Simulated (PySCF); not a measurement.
Gas-phase reaction: 2 MgH + H2 → 2 MgH2

Method: PySCF energies plus ideal-gas RRHO corrections (1 bar). † marks an energy on the PBE0/def2-TZVP geometry and frequencies; other levels use their own. 6-31G* has spherical d functions here. Open shells (unrestricted): MgH (multiplicity 2); the rest are closed-shell singlets. B3LYP is the form with VWN-RPA correlation. MgH2: computed as isolated molecules; such fragments, hydroxides, amides, oligomers or adducts are transient or little studied in the gas. The harmonic model lacks anharmonicity and excited electronic states, which grow with temperature; levels with a mode under 35 cm⁻¹ are left out.

ΔH° and ΔS° at 298 K: B3LYP/6-31G* -144 kJ, -128 J/K; HF/def2-TZVP† -84 kJ, -128 J/K; PBE/def2-SVP -144 kJ, -130 J/K; PBE/def2-TZVP† -131 kJ, -128 J/K.

Question: With the heat capacities included, give log10 K (1 bar) at 600, 1200, 1400, 1600, 2500 K from B3LYP/6-31G*, HF/def2-TZVP†, PBE/def2-SVP, PBE/def2-TZVP†.

Answer: 
```json
[
 {"T (K)": "600", "B3LYP/6-31G*": "5.8", "HF/def2-TZVP†": "0.6", "PBE/def2-SVP": "5.7", "PBE/def2-TZVP†": "4.7"},
 {"T (K)": "1200", "B3LYP/6-31G*": "-0.4", "HF/def2-TZVP†": "-3.0", "PBE/def2-SVP": "-0.5", "PBE/def2-TZVP†": "-0.9"},
 {"T (K)": "1400", "B3LYP/6-31G*": "-1.2", "HF/def2-TZVP†": "-3.4", "PBE/def2-SVP": "-1.3", "PBE/def2-TZVP†": "-1.7"},
 {"T (K)": "1600", "B3LYP/6-31G*": "-1.8", "HF/def2-TZVP†": "-3.8", "PBE/def2-SVP": "-1.9", "PBE/def2-TZVP†": "-2.2"},
 {"T (K)": "2500", "B3LYP/6-31G*": "-3.3", "HF/def2-TZVP†": "-4.6", "PBE/def2-SVP": "-3.4", "PBE/def2-TZVP†": "-3.6"}
]
```
